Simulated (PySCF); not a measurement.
Gas-phase reaction: 3 C2H6 ⇌ 2 C3H6 (cyclic) + 3 H2

Energies from PySCF, thermal terms from the rigid-rotor harmonic-oscillator model, ideal gas at 1 bar. The comparison is the NASA 1993 polynomial table, which mixes measured and estimated data. † marks an energy on the PBE0/def2-TZVP geometry and frequencies; other levels use their own. CCSD(T) freezes the core. 6-31G* has spherical d functions here. All species are closed-shell singlets. B3LYP is the form with VWN-RPA correlation. CCSD(T) isn't extrapolated to the basis-set limit; its ΔH°(298 K) is 378.3 kJ in def2-SVP and 364.6 kJ in def2-TZVPP. The harmonic model lacks anharmonicity and excited electronic states, which grow with temperature; levels with a mode under 35 cm⁻¹ are left out. Internal rotation in C2H6 is treated as a harmonic vibration of one conformer, which makes the entropy rough.

ΔH° and ΔS° at 298 K: table 358 kJ, 179 J/K; B3LYP/6-31G* 388 kJ, 182 J/K; B3LYP/def2-TZVP† 369 kJ, 182 J/K; CCSD(T)/def2-SVP† 378 kJ, 182 J/K.

Task: With the heat capacities included, give log10 K at 600, 1200, 1800, 2000, 2500 K for each.

Result: 
```
T (K)  table  B3LYP/6-31G*  B3LYP/def2-TZVP†  CCSD(T)/def2-SVP†
-----  -----  ------------  ----------------  -----------------
600    -21.4         -23.8             -22.2              -23.0
1200    -5.0          -6.0              -5.3               -5.7
1800     0.6          -0.1               0.4                0.1
2000     1.8           1.1               1.5                1.3
2500     3.8           3.2               3.5                3.3
```
Ten kJ in ΔG° is worth 0.87 decades in K at 600 K and 0.21 at 2500 K. Holding ΔH° and ΔS° at their 298 K values would give 1.9 (table), 1.4 (B3LYP/6-31G*), 1.8 (B3LYP/def2-TZVP†) at 2500 K.
